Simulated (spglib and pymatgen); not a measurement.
**ZrTiSe4 in P2/m**

Space group P2/m (No. 10); a = 6.3979 Å, b = 3.6794 Å, c = 6.6608 Å, α = 90.00°, β = 90.21°, γ = 90.00°

```csv
atom,site,symmetry,x,y,z
Zr,1e,2/m,0.5000,0.5000,0.0000
Ti,1a,2/m,0.0000,0.0000,0.0000
Se,2m,m,0.3214,0.0000,0.2390
Se,2n,m,0.1536,0.5000,0.7694
```

**Question.** Expand the sites to the full conventional cell.

**Answer.** 6 atoms, in fractional coordinates:

```csv
atom,x,y,z
Zr,0.5000,0.5000,0.0000
Ti,0.0000,0.0000,0.0000
Se,0.3214,0.0000,0.2390
Se,0.6786,0.0000,0.7610
Se,0.1536,0.5000,0.7694
Se,0.8464,0.5000,0.2306
```

The structure is the DFT-relaxed one (GGA, GGA+U or r2SCAN) of Materials Project entry mp-570062. Analysis: spglib and pymatgen, 0.01 Å.
